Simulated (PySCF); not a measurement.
Gas-phase reaction: 3 H2SiO ⇌ Si3O3 + 6 H

Method: PySCF energies plus ideal-gas RRHO corrections (1 bar). † marks an energy on the PBE0/def2-TZVP geometry and frequencies; other levels use their own. MP2 and CCSD(T) freeze the core. 6-31G* has spherical d functions here. Open shells (unrestricted): H (multiplicity 2); the rest are closed-shell singlets. B3LYP is the form with VWN-RPA correlation. H2SiO, Si3O3: computed as isolated molecules; such fragments, hydroxides, amides, oligomers or adducts are transient or little studied in the gas. MP2 isn't extrapolated to the basis-set limit. CCSD(T) isn't extrapolated to the basis-set limit. Warning, large T1 diagnostic: H2SiO (CCSD(T)/def2-SVP†).

| level | ΔH°(298 K), kJ |
|---|---|
| B3LYP/6-31G* | 863 |
| BLYP/def2-TZVP† | 894 |
| CCSD(T)/def2-SVP† | ? |
| HF/6-31G* | 477 |
| M06-2X/def2-TZVP† | 764 |
| MP2/def2-TZVPP† | 806 |
| PBE0/def2-QZVP† | ? |
| PBE0/def2-SVP† | ? |
| LDA/def2-TZVP† | ? |
| ωB97M-V/def2-TZVP† | 799 |

### Question
Complete the blanks.

### Answer

- CCSD(T)/def2-SVP†, ΔH°(298 K), kJ: 794
- PBE0/def2-QZVP†, ΔH°(298 K), kJ: 807
- PBE0/def2-SVP†, ΔH°(298 K), kJ: 778
- LDA/def2-TZVP†, ΔH°(298 K), kJ: 899
